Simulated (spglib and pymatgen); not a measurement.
A powder of ZrTi4Be5 is tetragonal.

Simulated powder pattern, Mo Kα, λ = 0.71073 Å (kinematic, ideal powder, no thermal factors, no anomalous dispersion; the 18 strongest lines at most, above 1 %, up to 2θ = 45°):

```tsv
2θ (°)	I/Imax (%)
2.74	28
5.48	8.4
13.69	88
13.72	43
17.58	7.9
19.41	52
19.43	100
23.85	36
27.58	18
27.65	7.5
30.92	15
30.93	15
30.97	14
33.96	34
34.00	15
39.45	8.9
41.95	9.7
44.29	6.9
```

Task: Assign Miller indices and find the cell.

Result: Centring P, a = b = 2.9814 Å, c = 14.8734 Å, α = β = γ = 90.00°. Lines: 2.74° (001), 5.48° (002), 13.69° (100), 13.72° (005), 17.58° (104), 19.41° (110), 19.43° (105), 23.85° (115), 27.58° (200), 27.65° (0 0 10), 30.92° (210), 30.93° (205), 30.97° (1 0 10), 33.96° (215), 34.00° (1 1 10), 39.45° (2 0 10), 41.95° (2 1 10), 44.29° (310). The structure behind the pattern has space group P4/mmm (No. 123); the lines alone need not fix it.

Structure: Materials Project mp-1215228, relaxed with DFT. Analysis: spglib and pymatgen, 0.01 Å.
